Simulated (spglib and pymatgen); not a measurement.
**Al₃Si₂H₃O₁₀ structure problem**

An unreduced description of a crystal follows.

```cif
data_H6Al6O20Si4
_chemical_formula_sum 'Al6 H6 O20 Si4'
_space_group_name_H-M_alt 'P 1'
_space_group_IT_number 1
_cell_length_a 7.81307
_cell_length_b 9.31829
_cell_length_c 10.13367
_cell_angle_alpha 82.261
_cell_angle_beta 37.614
_cell_angle_gamma 108.348
loop_
_space_group_symop_operation_xyz
  'x, y, z'
loop_
_atom_site_label
_atom_site_type_symbol
_atom_site_fract_x
_atom_site_fract_y
_atom_site_fract_z
_atom_site_occupancy
Al1 Al 0.00232 0.59425 0.73681 1
Al2 Al 0.99892 0.09465 0.73801 1
Al3 Al 0.81652 0.89245 0.12981 1
Al4 Al 0.81992 0.39205 0.12861 1
Al5 Al 0.38082 0.48855 0.97201 1
Al6 Al 0.43802 0.99815 0.89461 1
H1 H 0.39732 0.24265 0.81351 1
H2 H 0.86012 0.50765 0.46661 1
H3 H 0.42152 0.24405 0.05311 1
H4 H 0.41292 0.74355 0.06321 1
H5 H 0.40592 0.74315 0.80341 1
H6 H 0.95872 0.97905 0.40001 1
O1 O 0.19892 0.50515 0.24841 1
O2 O 0.92982 0.23155 0.63681 1
O3 O 0.56702 0.38155 0.92931 1
O4 O 0.25182 0.10515 0.93731 1
O5 O 0.34902 0.63235 0.39311 1
O6 O 0.56682 0.88205 0.92861 1
O7 O 0.18112 0.99795 0.26581 1
O8 O 0.88902 0.25515 0.22981 1
O9 O 0.89532 0.75635 0.21701 1
O10 O 0.69412 0.02675 0.08451 1
O11 O 0.11542 0.95815 0.78671 1
O12 O 0.35372 0.13415 0.39241 1
O13 O 0.46512 0.35255 0.47421 1
O14 O 0.61992 0.98155 0.61821 1
O15 O 0.63772 0.48875 0.60081 1
O16 O 0.25202 0.60465 0.93801 1
O17 O 0.70342 0.52855 0.07991 1
O18 O 0.12472 0.45995 0.78211 1
O19 O 0.46982 0.85435 0.47351 1
O20 O 0.92352 0.73035 0.64961 1
Si1 Si 0.29032 0.96435 0.34801 1
Si2 Si 0.29872 0.46875 0.33531 1
Si3 Si 0.52852 0.52235 0.51861 1
Si4 Si 0.52012 0.01795 0.53131 1
```

Q: Reduce this cell to its standard setting and name the space group.

A: Triclinic, point group -1, Pearson symbol aP36; the primitive cell holds 36 atoms. Sites, in one of the equivalent choices of origin:

Space group P-1 (No. 2); a = 6.189 Å, b = 7.339 Å, c = 7.813 Å, α = 64.60°, β = 88.02°, γ = 86.64°

| atom | site | symmetry | x | y | z |
|---|---|---|---|---|---|
| Al | 2i | 1 | 0.1544 | 0.1491 | 0.3964 |
| Al | 2i | 1 | 0.3440 | 0.3513 | 0.6058 |
| Al | 2i | 1 | 0.2839 | 0.2548 | 0.0101 |
| Si | 2i | 1 | 0.1357 | 0.7790 | 0.2956 |
| Si | 2i | 1 | 0.6274 | 0.2746 | 0.2913 |
| H | 2i | 1 | 0.2024 | 0.7643 | 0.0160 |
| H | 2i | 1 | 0.1205 | 0.4993 | 0.1319 |
| H | 2i | 1 | 0.3699 | 0.0002 | 0.8666 |
| O | 2i | 1 | 0.8488 | 0.1110 | 0.3994 |
| O | 2i | 1 | 0.3499 | 0.6092 | 0.4034 |
| O | 2i | 1 | 0.6917 | 0.5118 | 0.2239 |
| O | 2i | 1 | 0.2033 | 0.0130 | 0.2304 |
| O | 2i | 1 | 0.3660 | 0.1387 | 0.8473 |
| O | 2i | 1 | 0.1342 | 0.3618 | 0.1536 |
| O | 2i | 1 | 0.5769 | 0.2382 | 0.1046 |
| O | 2i | 1 | 0.0871 | 0.7454 | 0.1042 |
| O | 2i | 1 | 0.4318 | 0.2148 | 0.4406 |
| O | 2i | 1 | 0.0654 | 0.2834 | 0.5641 |

Coordinates from mp-24601 of the Materials Project (computed, not measured). Worked out with spglib and pymatgen to 0.01 Å.
